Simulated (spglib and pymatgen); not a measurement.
# Lu₂Co₃Si₅: a form to analyse

The cell below is in an arbitrary setting: basis, origin, orientation and order of atoms are not standard.

```yaml
crystal:
  lattice:
    - [-7.32491, 2.32894, -1.37545]
    - [-14.46426, -0.76931, -2.00843]
    - [-1.84608, -7.26385, 8.05475]
  atoms:
    - { symbol: Co, position: [0.31794, 0.38152, 0.90158] }
    - { symbol: Co, position: [0.31794, 0.88152, 0.90158] }
    - { symbol: Co, position: [0.06713, 0.76898, 0.65131] }
    - { symbol: Co, position: [0.56875, 0.49406, 0.15185] }
    - { symbol: Co, position: [0.24561, 0.54282, 0.37747] }
    - { symbol: Co, position: [0.39027, 0.72022, 0.42569] }
    - { symbol: Lu, position: [0.42275, 0.02861, 0.76985] }
    - { symbol: Lu, position: [0.62097, 0.79587, 0.50259] }
    - { symbol: Lu, position: [0.21313, 0.23443, 0.03331] }
    - { symbol: Lu, position: [0.01491, 0.46717, 0.30057] }
    - { symbol: Si, position: [0.65078, 0.34485, 0.84586] }
    - { symbol: Si, position: [0.81794, 0.88152, 0.40158] }
    - { symbol: Si, position: [0.03944, 0.04863, 0.64208] }
    - { symbol: Si, position: [0.81794, 0.38152, 0.40158] }
    - { symbol: Si, position: [0.59644, 0.21441, 0.16108] }
    - { symbol: Si, position: [0.00632, 0.65206, 0.13104] }
    - { symbol: Si, position: [0.62956, 0.11098, 0.67212] }
    - { symbol: Si, position: [0.98510, 0.91819, 0.95730] }
    - { symbol: Si, position: [0.00632, 0.15206, 0.13104] }
    - { symbol: Si, position: [0.62956, 0.61098, 0.67212] }
```

Q: Reduce this cell to its standard setting and name the space group.

A: Orthorhombic, point group mmm, Pearson symbol oI40; the primitive cell holds 20 atoms. Sites, in one of the equivalent choices of origin:

Space group Ibam (No. 72); a = 9.529 Å, b = 11.092 Å, c = 5.481 Å, α = 90.00°, β = 90.00°, γ = 90.00°

```json
[
 {"atom": "Lu", "site": "8j", "symmetry": "..m", "x": "0.2654", "y": "0.1336", "z": "0.0000"},
 {"atom": "Co", "site": "4a", "symmetry": "222", "x": "0.0000", "y": "0.0000", "z": "0.2500"},
 {"atom": "Co", "site": "8j", "symmetry": "..m", "x": "0.1128", "y": "0.3631", "z": "0.0000"},
 {"atom": "Si", "site": "4b", "symmetry": "222", "x": "0.0000", "y": "0.5000", "z": "0.2500"},
 {"atom": "Si", "site": "8g", "symmetry": ".2.", "x": "0.0000", "y": "0.2295", "z": "0.2500"},
 {"atom": "Si", "site": "8j", "symmetry": "..m", "x": "0.3424", "y": "0.3981", "z": "0.0000"}
]
```

The structure is the DFT-relaxed one (GGA, GGA+U or r2SCAN) of Materials Project entry mp-1106010. Analysis: spglib and pymatgen, 0.01 Å.
